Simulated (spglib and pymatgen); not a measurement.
# Sn(BiTe₂)₂ structure problem

A powder of Sn(BiTe2)2 is trigonal.

Simulated powder pattern, Cu Kα, λ = 1.54184 Å (kinematic, ideal powder, no thermal factors, no anomalous dispersion; the 18 strongest lines at most, above 1 %, up to 2θ = 90°):

```
2θ (°)  I/Imax (%)
------  ----------
12.25           13
18.41          4.3
27.30          100
31.09          6.4
35.63          6.8
37.28           31
40.65           39
42.53          9.6
42.61          4.2
49.66           19
56.33          9.5
61.32          8.0
66.04           17
66.76          9.8
71.75          9.3
71.81          5.4
73.97          6.7
88.00          4.5
```

Question: Index the lines and give the lattice centring and cell parameters.

Answer: Centring R, a = b = 4.4391 Å, c = 43.3659 Å, α = β = 90.00°, γ = 120.00°. Lines: 12.25° (0006), 18.41° (0009), 27.30° (1 0 -1 7), 31.09° (1 0 -1 10), 35.63° (1 0 -1 13), 37.28° (0 1 -1 14), 40.65° (1 1 -2 0), 42.53° (0 1 -1 17), 42.61° (1 1 -2 6), 49.66° (0 2 -2 7), 56.33° (2 0 -2 14), 61.32° (1 1 -2 21), 66.04° (2 1 -3 7), 66.76° (1 1 -2 24), 71.75° (1 2 -3 14), 71.81° (1 0 -1 31), 73.97° (3 0 -3 0), 88.00° (2 2 -4 0). The structure behind the pattern has space group R-3m, hexagonal axes (No. 166); the lines alone need not fix it.

The structure is the DFT-relaxed one (GGA, GGA+U or r2SCAN) of Materials Project entry mp-38605. Worked out with spglib and pymatgen to 0.01 Å.
